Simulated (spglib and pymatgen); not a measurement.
Space group P-3m1 (No. 164); a = b = 3.9056 Å, c = 6.6104 Å, α = β = 90.00°, γ = 120.00°

| atom | site | symmetry | x | y | z |
|---|---|---|---|---|---|
| Sc | 1a | -3m. | 0.0000 | 0.0000 | 0.0000 |
| Ag | 1b | -3m. | 0.0000 | 0.0000 | 0.5000 |
| Se | 2d | 3m. | 0.3333 | 0.6667 | 0.2321 |

### Question
What layers does a cut along (001) meet, and what is the surface unit cell?

### Answer
Surface mesh 3.906 Å × 3.906 Å, angle 120.0°, area 13.21 Å². The stacking repeats (up to a lateral shift) every 6.610 Å. Layers (atoms within 0.1 Å grouped), per mesh:

| layer | height (Å) | atoms | gap to next (Å) |
|---|---|---|---|
| 1 | 0.00 | Ag | 1.77 |
| 2 | 1.77 | Se | 1.53 |
| 3 | 3.31 | Sc | 1.53 |
| 4 | 4.84 | Se | 1.77 |

Structure: Materials Project mp-12908, relaxed with DFT. Analysis: spglib and pymatgen, 0.01 Å.
